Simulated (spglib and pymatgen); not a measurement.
# Li2AgSn2: one structure

Input:

```
Li2AgSn2
1.0
   -2.28514     2.28514    10.03936
    2.28514    -2.28514    10.03936
    2.28514     2.28514   -10.03936
Li Ag Sn
4 2 4
Direct
  0.32555   0.32555   0.00000
  0.07555   0.57555   0.50000
  0.42445   0.92445   0.50000
  0.67445   0.67445   0.00000
  0.25000   0.75000   0.50000
  0.50000   0.50000   0.00000
  0.82845   0.82845   0.00000
  0.57845   0.07845   0.50000
  0.92155   0.42155   0.50000
  0.17155   0.17155   0.00000
```

What is the symmetry of this crystal? Give space group, standard cell and sites.

Tetragonal, point group 4/mmm, Pearson symbol tI20; the primitive cell holds 10 atoms. Sites, in one of the equivalent choices of origin:

Space group I4₁/amd, origin choice 1 (No. 141); a = b = 4.570 Å, c = 20.079 Å, α = β = γ = 90.00°

| atom | site | symmetry | x | y | z |
|---|---|---|---|---|---|
| Li | 8e | 2mm. | 0.0000 | 0.0000 | 0.3256 |
| Ag | 4b | -4m2 | 0.0000 | 0.0000 | 0.5000 |
| Sn | 8e | 2mm. | 0.0000 | 0.0000 | 0.1715 |

Coordinates from mp-1080714 of the Materials Project (computed, not measured). Worked out with spglib and pymatgen to 0.01 Å.
